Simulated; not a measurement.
## What each level gives and costs: Cs2TlInCl6 (P1, 10 atoms in the cell)

Cell: a = 7.9594 Å, b = 7.9594 Å, c = 7.9594 Å, α = 60.00°, β = 60.00°, γ = 60.00°.

Program: an electronic-structure code, default PAW files made with PBE; each row names its functional.

Base settings: basis.ecutwfc = 420 eV; kpoints.mp_grid.grid = 2 2 2; hamiltonian.xc = hse06; hamiltonian.pseudopotentials = {kind: paw} (the program's default PAW files); scf.occupations.method = fermi_dirac; scf.occupations.width = 0.02 eV.

Differences are taken from HSE06, a reference of convenience: it is no measurement, and no ranking of the functionals follows.

Core times come from one kind of shared machine and are given to one figure; runs under 30 s give none.

The starting cell comes from a database of computed structures (which also holds hypothetical and non-ambient phases and stackings), without a prior relaxation at this level. Its atoms were displaced at random from the sites of space group no. 225. Spin-orbit coupling is off. In the base run, forces exceed 1 eV/Å. The program's pressure includes its estimate of the finite-basis (Pulay) stress.

| level | gap on the mesh less reference (eV) | pressure less reference (GPa) | largest difference in the force on any atom (eV/Å) | core time / reference (rough) |
|---|---|---|---|---|
| PBEsol | -1.037 | -0.81 | 0.120 | – |
| PBE0 | 0.698 | -0.04 | 0.011 | 1 |
| HSE06 | 0.000 | 0.00 | 0.000 | 1 |

PBEsol ran in under 30 s, against roughly 400 s for HSE06.

Keys are those of the program.
